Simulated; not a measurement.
# Zr2NF2 monolayer: phonons and vibrational spectra, part 2 of 2

Wanted: vibrations and spectra of Zr2NF2 monolayer; the cell is already relaxed. After the zone centre comes a 6×6×1 q mesh on a 12×12×1 k mesh.

DFT PBEsol, scalar-relativistic, plane waves, PAW.

So far. Step 2 (Linear response at the zone centre): Before it was imposed, the acoustic sum rule was missed by 2.7e-5 eV/Å². Small misses are needed for a sound result but don't prove that mesh and cutoff are converged. The lowest optical mode is real, 163 cm⁻¹.

## Step 3: Phonons on a q mesh (continued)

Frequencies (cm⁻¹) solved at each irreducible wavevector; negative means imaginary. Frequencies by wavevector, by row:

```tsv
q in reciprocal lattice units	star	mode 1	mode 2	mode 3	mode 4	mode 13	mode 14	mode 15
0 0 0	1	0	0	0	162.6	507.9	633.6	633.6
0 0.1667 0	6	41.1	67.6	108.5	161.8	509.5	625.8	630
0 0.3333 0	6	107.6	122.2	143.3	156.9	509.6	603.9	615.7
0 -0.5 0	3	141.9	147.4	154	189.4	511.2	594.8	622.8
0.1667 0.1667 0	6	90.4	110.5	148.4	168.5	506.4	610.8	632.6
0.1667 0.3333 0	12	96.4	133.1	139.2	171.3	511.1	581.3	610.1
0.3333 0.3333 0	2	72.2	72.2	143.9	163.1	518.7	578.3	578.3
```

Interpolated from a 6×6×1 q mesh. Phonon branches along the path, in cm⁻¹:

```tsv
point	branch 1	branch 2	branch 3	branch 4	branch 12	branch 13	branch 14	branch 15
Γ	0	0	0	163	438	508	634	634
halfway	77	109	142	160	376	509	616	622
M	142	147	154	189	361	511	595	623
halfway	136	138	143	163	351	511	577	605
K	72	72	144	163	341	519	578	578
halfway	90	110	148	168	371	506	611	633
Γ	0	0	0	163	438	508	634	634
```

The phonon density of states has structure finer than the step of the table below, so its rows give means over 25 cm⁻¹, whole bins alone (the curve runs from -12.5 to 638 cm⁻¹). Peaks (cm⁻¹: height): 142.5: 0.0796, 162.5: 0.0868, 227.5: 0.0758, 247.5: 0.265, 342.5: 0.0665, 507.5: 0.118, 617.5: 0.0652.

Tetrahedra on a 24×24×1 mesh, mean over bins of 5 cm-1. Interpolated from a 6×6×1 q mesh. Table of phonon density of states by wavenumber; means over each step:

```tsv
wavenumber (cm⁻¹)	phonon density of states (1/cm⁻¹/cell)
0	0.00196
25	0.00480
50	0.00856
75	0.0112
100	0.0207
125	0.0375
150	0.0492
175	0.0592
200	0.0151
225	0.0381
250	0.138
275	0.0155
300	0
325	9.9e-4
350	0.0451
375	0.0255
400	0.00652
425	0.00182
450	6.7e-5
475	0
500	0.0303
525	0.00966
550	0
575	0.0118
600	0.0270
625	0.0412
```

The partial phonon density of states has structure finer than the step of the table below, so its rows give means over 20 cm⁻¹, whole bins alone (the curve runs from -16.8 to 664 cm⁻¹). Peaks (cm⁻¹: height): F 248.5: 0.159, 346.9: 0.0393; N 509.5: 0.0660, 616.5: 0.0432; Zr 141.5: 0.0518, 167.2: 0.0560, 222.8: 0.0240, 248.5: 0.0316, 359.8: 0.00875, 509.5: 0.00738.

Phonopy on the run's constants, 21x21x1 mesh, Gaussian sigma 4.9 cm-1. Interpolated from a 6×6×1 q mesh. Partial phonon density of states against wavenumber; means over each step; values in 1/cm⁻¹/cell:

```tsv
wavenumber (cm⁻¹)	F	N	Zr
0	3.4e-4	1.2e-4	0.00158
20	7.8e-4	3.2e-4	0.00346
40	0.00113	4.9e-4	0.00488
60	0.00172	8.2e-4	0.00733
80	0.00212	9.7e-4	0.00914
100	0.00329	0.00158	0.0148
120	0.00486	0.00256	0.0252
140	0.00734	0.00378	0.0420
160	0.00900	7.7e-4	0.0435
180	0.00764	4.8e-4	0.0408
200	0.00246	2.8e-4	0.0130
220	0.0163	2.3e-4	0.0173
240	0.0973	3.3e-4	0.0210
260	0.0596	3.0e-4	0.0206
280	0.00385	1.9e-5	0.00411
300	4.6e-6	0	5.3e-6
320	2.5e-4	1.3e-6	3.8e-5
340	0.0250	1.1e-4	0.00404
360	0.0333	8.0e-5	0.00773
380	0.0159	1.4e-4	0.00414
400	0.00490	1.6e-4	0.00138
420	0.00136	5.5e-7	6.6e-4
440	4.5e-4	0	2.4e-4
460	9.7e-7	0	9.7e-7
480	0	1.2e-5	9.5e-7
500	1.8e-4	0.0222	0.00247
520	2.1e-4	0.0225	0.00252
540	4.5e-7	4.1e-5	4.0e-6
560	2.8e-5	0.00257	2.5e-4
580	1.2e-4	0.0140	0.00124
600	2.1e-4	0.0253	0.00209
620	1.7e-4	0.0383	0.00312
640	3.2e-5	0.0116	9.3e-4
```

Symmetry leaves 7 wavevectors to solve. The lowest mode among them, the acoustic zeros apart, lies at q = (0, 0.167, 0) and is real, 41.1 cm⁻¹. Between them the interpolated path dips to 11i cm⁻¹.

## Step 4: Isotope substitution, element N, natural mass 14.007 amu

An isotope changes the mass and not the force constants, so no new electronic calculation is needed; the shifts show which modes move this element.

The same force constants with the mass of N changed from 14.007 to 15.000 u (phonopy, no LO-TO term). Both lists are sorted by frequency; levels can cross, so a row need not hold one and the same mode. Modes under 3 cm⁻¹ are left out. Isotope shifts, by row, the first 40 of 57 rows:

```tsv
q	rank	natural mass (cm⁻¹)	changed mass (cm⁻¹)
0 0 0	4	162.6	162.6
0 0 0	5	162.6	162.6
0 0 0	6	237.9	237.9
0 0 0	7	248.1	248.1
0 0 0	8	248.1	248.1
0 0 0	9	255.3	255.2
0 0 0	10	255.3	255.2
0 0 0	11	397.5	396.1
0 0 0	12	438.1	438.1
0 0 0	13	507.9	493.6
0 0 0	14	633.6	613.8
0 0 0	15	633.6	613.8
0 0.1667 0	1	41.07	40.97
0 0.1667 0	2	67.63	67.48
0 0.1667 0	3	108.5	108.3
0 0.1667 0	4	161.8	161.8
0 0.1667 0	5	164.6	164.6
0 0.1667 0	6	226.9	226.8
0 0.1667 0	7	253.1	253
0 0.1667 0	8	253.7	253.7
0 0.1667 0	9	256.9	256.8
0 0.1667 0	10	262.7	262.6
0 0.1667 0	11	385.5	385.2
0 0.1667 0	12	393.6	393.6
0 0.1667 0	13	509.5	494.1
0 0.1667 0	14	625.8	606.3
0 0.1667 0	15	630	610.5
0 0.3333 0	1	107.6	107.3
0 0.3333 0	2	122.2	121.9
0 0.3333 0	3	143.3	143.1
0 0.3333 0	4	156.9	156.9
0 0.3333 0	5	175.9	175.8
0 0.3333 0	6	226.8	226.8
0 0.3333 0	7	246.6	246.5
0 0.3333 0	8	247.4	247.4
0 0.3333 0	9	248.8	248.8
0 0.3333 0	10	260.5	260.5
0 0.3333 0	11	354.5	354.4
0 0.3333 0	12	367.5	367.5
0 0.3333 0	13	509.6	494.3
```

A mode of this element alone would shift by -3.37 %. The highest zone-centre frequency without the field goes from 633.6 to 613.8 cm⁻¹ (-3.1 %). The product of the frequency ratios over all optical modes at Γ is 0.908; the product rule, (m/m′)^(3k/2) (M′/M)^(3/2) with k = 1 such atoms and M the mass of the cell, gives 0.908.

## Step 5: Another isotope, element Zr, natural mass 91.222 amu

The same for Zr, from 91.22 to 95.91 u.

A mode of this element alone would shift by -2.47 %. The highest zone-centre frequency without the field goes from 633.6 to 632.5 cm⁻¹ (-0.2 %). The product of the frequency ratios over all optical modes at Γ is 0.913; the product rule, (m/m′)^(3k/2) (M′/M)^(3/2) with k = 2 such atoms and M the mass of the cell, gives 0.913.

## Step 6: What came out

- space group (within 0.01 Å): P-3m1
- area per atom: 1.84 Å²
- electronic character: no gap on this mesh
- highest optical mode at the zone centre (no LO-TO term): 634 cm⁻¹
- lowest optical zone-centre mode: 163 cm⁻¹
- lowest mode on the q mesh (acoustic modes at Γ apart): 41.1 cm⁻¹
- highest frequency on the path or at a solved wavevector: 635 cm⁻¹
- imaginary modes on the 6×6×1 q mesh: none

**Reading.** No mode is imaginary at the 7 irreducible wavevectors solved, but between them the interpolated path dips to 11.0i cm⁻¹, so stability is not settled. The optical modes at Γ span 163 to 634 cm⁻¹. The highest mode in this list at Γ, 633.6 cm⁻¹, is mostly motion of N (93 % of the kinetic energy). With no gap, or one that is small against the smearing, the frequencies hang on the k mesh and the smearing, most of all near Kohn anomalies. The phonon runs are without spin polarisation, although the cell has an odd electron count. In a sheet or slab the interpolated bending branch near Γ is rough, since the rotational sum rule isn't imposed. The starting cell was built on a prototype and not taken from a measurement. These are harmonic frequencies at zero temperature: anharmonic shifts, linewidths and thermal expansion are left out.

Wall times in the study that this comes from, which may hold more runs than are used here (PBEsol, Zr2NF2, 5 atoms, cutoff 420 eV), all on 8 threads of Arm Neoverse V2, shared host:

| run | k-mesh | q-mesh | runs | wall time |
| --- | --- | --- | --- | --- |
| SCF | 6×6×1 | – | 1 | 1.4 s |
| cell relaxation | 9×9×1 | – | 1 | 17 s |
| cell relaxation | 12×12×1 | – | 2 | 14 to 16 s each |
| DFPT phonons | 12×12×1 | – | 1 | 67 s |
| DFPT phonons | 12×12×1 | 6×6×1 | 1 | 14 min |

[Logs are printed without paths, hosts, clocks, repeated set-up lines and the standing remarks that a program may print on its own settings, such as how far it seeks lower states.]

[Hosts, paths, dates, database ids (printed as entryN), source tags and the programs' standing remarks are cut or masked in the printed files.]
